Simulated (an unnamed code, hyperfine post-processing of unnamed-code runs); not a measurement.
# A contact shift by hand: 31P in LiCuPO4

A spin-polarised calculation (DFT, PBEsol+U, plane-wave PAW, default files (PAW set soft_2), collinear spin, scalar-relativistic; the unnamed code) with all Cu moments parallel (S = 0.5 each) puts a spin density ρ↑ − ρ↓ of -0.01928 e/Å³, counted along the moments, at one P nucleus (4 Cu through links of 117° (4)). Take g = 2, spin-only moments and Θ = 0 K (a pure Curie law); γ/2π of 31P is 17.2515 MHz/T.

**Task.** Find the contact field, the hyperfine constant and the contact shift at 320 K and 290 K, supposing that the crystal is a paramagnet with these local moments at both.

1. A spin density ρ_s carries a moment density μB ρ_s, and the contact field is B_c = (2μ₀/3) μB ρ_s. For 1 e/Å³ that is 7.769 T, so B_c = -0.1498 T.

2. With H = A S·I summed over the ions, A = γB_c/(2πS) = 17.2515 × −0.1498 / 0.5 = -5.17 MHz.

3. In a field B0 the paramagnet reaches only a fraction of saturation, M/M_sat = g μB (S + 1) B0 / [3 k_B (T − Θ)]. At 320 K this is 2.0991e-03 per tesla, or 0.987 % at 4.7 T.

4. The shift is that fraction of B_c over B0, so B0 drops out: δ = -0.1498 × 2.0991e-03 × 10⁶ = -314 ppm at 320 K.

5. At 290 K it scales by (320 − Θ)/(290 − Θ) = 1.103, to -347 ppm.

6. The sign says that the spin at the nucleus is opposite to the Cu moments, as where spin polarisation outweighs delocalisation. Over this level and the 2 others of the session's ladder with the same moment and an open gap (any hybrids aside), the field runs from -0.363 to -0.150 T. The flip reverses only 8 of the 12 nearest couplings; if all are alike and farther ones are small, Θ would be near 21 K, and at 320 K every shift would be 1.07 times the value at Θ = 0. Orbital and pseudocontact parts are not included.

Wall times in the study that this comes from, which may hold more runs than are used here (unnamed code, LiCuPO4, 14 atoms), all on 4 threads of Intel Xeon Platinum 8375C at 2.90GHz (Ice Lake), shared host:

| run | level | k-mesh | cutoff | runs | wall time |
| --- | --- | --- | --- | --- | --- |
| relaxation of atoms and fields at the nuclei | PBEsol+U, spin-polarised | 5×5×5 | 420 eV | 1 | 1.9 min |
| SCF and fields at the nuclei | PBEsol+U, spin-polarised | 5×5×5 | 420 eV | 3 | 37 to 74 s each |
| SCF and fields at the nuclei | r2SCAN, spin-polarised | 5×5×5 | 500 eV | 1 | 2.1 min |
| SCF and fields at the nuclei | HSE06, spin-polarised | 4×4×4 | 420 eV | 1 | 8.1 min |
| SCF and fields at the nuclei | r2SCANh, spin-polarised | 4×4×4 | 500 eV | 1 | 10 min |
| SCF and fields at the nuclei (altered settings) | PBEsol+U, spin-polarised | 5×5×5 | 400 eV | 1 | 48 s |
| SCF and fields at the nuclei (altered settings) | PBEsol+U, spin-polarised | 5×5×5 | 420 eV | 1 | 99 s |

[Hosts, paths, dates, database ids (printed as entryN), source tags and the programs' standing remarks are cut or masked in the printed files.]
